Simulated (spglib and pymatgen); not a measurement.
```cif
data_GeNi6Si
_chemical_formula_sum 'Si1 Ni6 Ge1'
_space_group_name_H-M_alt 'P4/mmm'
_space_group_IT_number 123
_space_group_name_Hall '-P 4 2'
_cell_length_a 3.50048
_cell_length_b 3.50048
_cell_length_c 6.98904
_cell_angle_alpha 90.000
_cell_angle_beta 90.000
_cell_angle_gamma 90.000
loop_
_atom_site_label
_atom_site_type_symbol
_atom_site_symmetry_multiplicity
_atom_site_Wyckoff_symbol
_atom_site_fract_x
_atom_site_fract_y
_atom_site_fract_z
_atom_site_occupancy
Si1 Si 1 b 0.00000 0.00000 0.50000 1
Ni1 Ni 1 c 0.50000 0.50000 0.00000 1
Ni2 Ni 1 d 0.50000 0.50000 0.50000 1
Ni3 Ni 4 i 0.00000 0.50000 0.25678 1
Ge1 Ge 1 a 0.00000 0.00000 0.00000 1
```

How many optical modes are there at Γ, of which symmetry, and which show in IR and Raman spectra?

Point group 4/mmm, 8 atoms in the primitive cell, 24 modes. Γ = A1g + B1g + 2Eg + 5A2u + B2u + 6Eu. Acoustic: A2u + Eu. IR active: 4A2u + 5Eu. Raman active: A1g + B1g + 2Eg. Silent: B2u. (Labels as in phonopy's character tables, standard setting.)

Coordinates from mp-1219193 of the Materials Project (computed, not measured). By spglib and pymatgen, symprec 0.01 Å.
